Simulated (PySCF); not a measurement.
Gas-phase reaction: 2 TiCl2(OH)2 + 2 Cl → 2 TiCl3OH + H2O2

Computed with PySCF and rigid-rotor harmonic-oscillator thermochemistry at 1 bar. S°(298 K) at PBE0/def2-TZVP differs from the NASA 1993 table for H2O2 (-8 J/mol/K); whether the harmonic model or the table's entry is off was not settled. † marks an energy on the PBE0/def2-TZVP geometry and frequencies; other levels use their own. MP2 and CCSD(T) freeze the core. 6-31G* has spherical d functions here. Open shells (unrestricted): Cl (multiplicity 2, electronic degeneracy 6); the rest are closed-shell singlets. Spin-orbit splitting is ignored; it lowers the true energy and changes the entropy of Cl. B3LYP is the form with VWN-RPA correlation. No R ln 2 is added for the mirror-image form of H2O2. TiCl2(OH)2, TiCl3OH: computed as isolated molecules; such fragments, hydroxides, amides, oligomers or adducts are transient or little studied in the gas. MP2 isn't extrapolated to the basis-set limit; its ΔH°(298 K) is -67.8 kJ in def2-SVP and -120.2 kJ in def2-TZVPP. CCSD(T) isn't extrapolated to the basis-set limit. The harmonic model lacks anharmonicity and excited electronic states, which grow with temperature; levels with a mode under 35 cm⁻¹ are left out. Internal rotation in H2O2 is treated as a harmonic vibration of one conformer, which makes the entropy rough. Soft modes under 120 cm⁻¹ make the harmonic entropy rough for TiCl2(OH)2, TiCl3OH. Warning, large T1 diagnostic: TiCl2(OH)2, TiCl3OH (CCSD(T)/def2-SVP†).

```csv
level,"ΔE electronic, kJ","ΔH°(298 K), kJ","ΔS°(298 K), J/K","ΔG°(1200 K), kJ"
B3LYP/6-31G*,-78,-72,-101,61
B3LYP/def2-TZVP†,-103,-96,-102,39
CCSD(T)/def2-SVP†,-67,-60,-102,75
HF/def2-TZVP†,69,76,-102,211
M06-2X/def2-TZVP†,-112,-105,-102,30
MP2/def2-TZVPP†,-127,-120,-102,16
PBE/def2-SVP,-151,-146,-108,-3
PBE/def2-TZVP†,-158,-152,-102,-16
PBE0/def2-QZVP†,-128,-122,-102,14
PBE0/def2-SVP†,-117,-110,-102,26
r2SCAN/def2-TZVP†,-134,-127,-102,9
```
ΔH° is lowest at PBE/def2-TZVP† and highest at HF/def2-TZVP†. No reference value is set beside these.
